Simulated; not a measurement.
# Is the response still linear at 0.35 V/Å? 2H-HfCl2 bilayer, 2H (AA')

The dipole of a slab grows in proportion to a weak field along its normal. Does the weak-field slope carry to a strong field?

How it was computed: unnamed code, plane waves with PAW datasets (the program's set soft_2), PBE-D3(BJ); atoms held at their relaxed places, 18 Å of vacuum, dipole correction, cell area 9.53 Å², 18×18 k-points, smearing 0.05 eV. Without field the slab has a gap of 0.84 eV.

```
  run  field (V/Å)  dipole (e·Å)
run 1        −0.10      −0.05172
run 2         0.00       0.00000
run 3         0.10       0.05172
run 4         0.35             ?
```

Q: Estimate the withheld value from the rows shown.

A least-squares line through the 3 rows shown has slope 0.517200 and intercept 0.000000; no row lies more than 0.00001 e·Å off it. A perfect conductor with that slope would be 180.95 × 0.51720 / 9.53 = 9.82 Å thick. At 0.35 it gives 0.517200 × 0.35 + 0.000000 = 0.18102 e·Å, beyond the rows fitted. Rounding and scatter of the rows alone allow about ±0.00002 e·Å there.

The run itself gives 0.18237 e·Å: a miss of +0.00135 e·Å. That is under 1 % of the induced dipole, so the response is still linear.

**Limits.** Ions are held, so this is the electronic response. Of the series that stay linear within 1 %, this collection keeps about one in seven, and it keeps all that bend. Spin-orbit coupling is left out, which changes the bands of elements this heavy.

Measured cost of this study's runs, whether or not they are used above (HfCl2, 6 atoms, cutoff 420 eV), all on 4 threads of Arm Neoverse V1, shared host:

| run | level | k-mesh | runs | wall time |
| --- | --- | --- | --- | --- |
| cell relaxation | PBE-D3(BJ) | 12×12×1 | 1 | 73 s |
| SCF, bands and DOS | PBE-D3(BJ) | 18×18×1 | 2 | 28 to 32 s each |
| SCF and bands | PBE-D3(BJ) | 18×18×1 | 4 | 24 to 25 s each |
| SCF and bands | PBE, spin-orbit | 12×12×1 | 2 | 1.7 to 2.2 min each |

[Logs are printed without paths, hosts, clocks, repeated set-up lines and the standing remarks that a program may print on its own settings, such as how far it seeks lower states.]
